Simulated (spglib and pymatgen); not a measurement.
```cif
data_Ca4Zn8
_chemical_formula_sum 'Ca4 Zn8'
_space_group_name_H-M_alt 'P63/mmc'
_space_group_IT_number 194
_space_group_name_Hall '-P 6c 2c'
_cell_length_a 5.58828
_cell_length_b 5.58828
_cell_length_c 8.68390
_cell_angle_alpha 90.000
_cell_angle_beta 90.000
_cell_angle_gamma 120.000
loop_
_atom_site_label
_atom_site_type_symbol
_atom_site_symmetry_multiplicity
_atom_site_Wyckoff_symbol
_atom_site_fract_x
_atom_site_fract_y
_atom_site_fract_z
_atom_site_occupancy
Ca1 Ca 4 f 0.33333 0.66667 0.05781 1
Zn1 Zn 2 a 0.00000 0.00000 0.00000 1
Zn2 Zn 6 h 0.33120 0.16560 0.25000 1
```

Task: How many optical modes are there at Γ, of which symmetry, and which show in IR and Raman spectra?

Result: Point group 6/mmm, 12 atoms in the primitive cell, 36 modes. Γ = 2A1g + A2g + 2B1g + 2E1g + 3E2g + 3A2u + B1u + 3B2u + 4E1u + 3E2u. Acoustic: A2u + E1u. IR active: 2A2u + 3E1u. Raman active: 2A1g + 2E1g + 3E2g. Silent: A2g + 2B1g + B1u + 3B2u + 3E2u. (Labels as in phonopy's character tables, standard setting.)

The structure is the DFT-relaxed one (GGA, GGA+U or r2SCAN) of Materials Project entry mp-13364. (spglib and pymatgen; tolerance 0.01 Å.)
